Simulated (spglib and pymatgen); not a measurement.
**RbTlF4: a form to analyse**

Space group Pbcm (No. 57); a = 6.2220 Å, b = 8.2928 Å, c = 8.4260 Å, α = β = γ = 90.00°

| atom | site | symmetry | x | y | z |
|---|---|---|---|---|---|
| Rb | 4d | ..m | 0.4836 | 0.3105 | 0.2500 |
| Tl | 4a | -1 | 0.0000 | 0.0000 | 0.0000 |
| F | 8e | 1 | 0.6969 | 0.0773 | 0.0672 |
| F | 4c | 2.. | 0.1412 | 0.2500 | 0.0000 |
| F | 4d | ..m | 0.1140 | 0.9749 | 0.2500 |

### Question
With the formal charges Rb +1, Tl +3, F -1, give the electrostatic site potentials and the Ewald energy per formula unit.

### Answer
Ewald energy -67.58 eV per RbTlF4 (-6521 kJ/mol). Potentials: Rb (4d) -10.47 V, Tl (4a) -26.50 V, F (8e) 9.96 V, F (4c) 12.55 V, F (4d) 12.71 V (zero of potential: the cell average). This is the point-charge term alone, without repulsion, polarisation or covalency.

Structure: Materials Project mp-27210, relaxed with DFT. Analysis: spglib and pymatgen, 0.01 Å.
